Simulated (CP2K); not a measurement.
How far to go with shifted k-point meshes: N₂ (Amm2, 4 atoms in the cell)

```xyz
4
Lattice="4.1045 0.0000 0.0000 0.0000 4.1045 0.0000 0.0000 0.0000 5.3726" Properties=species:S:1:pos:R:3 pbc="T T T"
N      3.7470     3.7470     0.0000
N      0.3929     0.3929     0.0000
N      2.4451     1.6594     2.6863
N      1.6594     2.4451     2.6863
```

Method of the run: PBEsol, GPW, DZVP-MOLOPT-SR-GTH basis, GTH-PBE potentials (GTH_POTENTIALS) (CP2K).

Base settings: CUTOFF = 400 Ry; REL_CUTOFF = 50 Ry; KPOINTS/SCHEME = MONKHORST-PACK 5 5 4; GAMMA_CENTERED = T; XC_FUNCTIONAL = PBE:PBESOL; N/BASIS_SET = DZVP-MOLOPT-SR-GTH-q5; N/POTENTIAL = GTH-PBE-q5; METHOD = GPW; EPS_DEFAULT = 1e-10; NGRIDS = 5.

In this ladder: GAMMA_CENTERED = default.

Shifted meshes do not hold Γ, so a gap read on them misses any band edge there.

Only quantities that move along the ladder and can be compared are tabulated.

The starting cell comes from a database of computed structures (which also holds hypothetical and non-ambient phases and stackings), without a prior relaxation at this level. Its lattice was rescaled by up to half a per cent. One atom was moved a little off its site on purpose. Values carry the incompleteness of an atom-centred basis. The potentials were made for another functional than the one used. In the base run, with a pressure of about 8 GPa the cell is away from its equilibrium volume at this level. In the base run, forces exceed 1 eV/Å.

```csv
KPOINTS/SCHEME,free energy less the last step's (meV/atom),largest difference of a force vector from the last step's (eV/Å),gap on the mesh (eV)
MACDONALD 2 2 1 0 0 0.5,-3.42,0.016,7.975
MONKHORST-PACK 2 2 2,0.38,0.008,7.921
MACDONALD 3 3 2 0.1666666667 0.1666666667 0,0.02,0.000,7.485
MACDONALD 3 3 3 0.1666666667 0.1666666667 0.1666666667,0.01,0.000,7.454
MACDONALD 4 4 3 0 0 0.1666666667,0.00,0.000,7.352
MACDONALD 5 5 4 0.1 0.1 0,0.00,0.000,7.230
MACDONALD 6 6 5 0 0 0.1,0.00,0.000,7.205
MACDONALD 7 7 6 0.07142857143 0.07142857143 0,0.00,0.000,7.152
MONKHORST-PACK 8 8 6,0.00,0.000,7.149
MACDONALD 9 9 7 0.05555555556 0.05555555556 0.07142857143,0.00,0.000,7.120
MONKHORST-PACK 10 10 8,0.00,0.000,7.120
MACDONALD 12 12 9 0 0 0.05555555556,0.00,0.000,7.105
MACDONALD 13 13 10 0.03846153846 0.03846153846 0,0.00,0.000,7.095
MACDONALD 14 14 11 0 0 0.04545454545,0.00,0.000,7.095
MONKHORST-PACK 16 16 12,0.00,0.000,7.090
MACDONALD 17 17 13 0.02941176471 0.02941176471 0.03846153846,0.00,0.000,7.084
```

Coarsest KPOINTS/SCHEME that holds the forces within 0.005 eV/Å of the last step, with all finer ones: MACDONALD 3 3 2 0.1666666667 0.1666666667 0; the step before is off by 0.008 eV/Å.

Coarsest KPOINTS/SCHEME that holds the free energy within 2 meV/atom of the last step, with all finer ones: MONKHORST-PACK 2 2 2; the step before is off by 3.4 meV/atom.
